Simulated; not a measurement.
Mg2Si (antifluorite), cut as (110) film, 6 layers, bare

Cell contents Mg12Si6 (18 atoms). The cell is periodic, with vacuum round the object.

Computed with PBE (plane waves to 420 eV, PAW).

k-points: Γ-centred 4×6×1 mesh; occupations: Fermi-Dirac, 0.020 eV; spin polarisation not allowed. No spin-orbit coupling.

 The relaxation kept the symmetry of its start, so a lower minimum of less symmetry isn't excluded. The in-plane lattice is held at the bulk value. The smallest surface cell admits no reconstruction.

```
Item                                                                                                                                                  Value
-------------------------------------------------------------------  --------------------------------------------------------------------------------------
electronic character                                                                                                                           not metallic
Kohn-Sham band gap                                                                                                                                  0.43 eV
character of the gap on the mesh and a band path of the cell's zone                                                                                indirect
k-point of the valence-band top (reciprocal lattice units)                                                                            (0.000, 0.000, 0.000)
k-point of the conduction-band bottom (reciprocal lattice units)                                                                     (0.000, -0.500, 0.000)
depth of the highest filled level under the vacuum level                                                                                            3.88 eV
depth of the lowest empty level under the vacuum level                                                                                              3.46 eV
weight of the highest filled level on the outer atoms                                                                                                  0.76
weight of the lowest empty level on the outer atoms                                                                                                    0.59
hole mass of the top band at the zone centre                         0.42 mₑ along the first reciprocal vector, 0.099 mₑ along the second reciprocal vector
excess energy per atom over the reference cells Mg4Si2                                                                                        0.157 eV/atom
excess energy per area of one face                                                                                                                0.79 J/m²
change of bonding against the cut                                                                                                                      none
number of neighbours within 3.286 Å                                                                            6 for 6 atoms, 8 for 4 atoms, 10 for 8 atoms
mean Mg-Mg distance (least to greatest)                                                                                            3.147 Å (2.924 to 3.238)
mean Mg-Si distance (least to greatest)                                                                                            2.745 Å (2.686 to 2.798)
cost of relaxation and final run                                                                                             around 0.06 core-hours (rough)
```
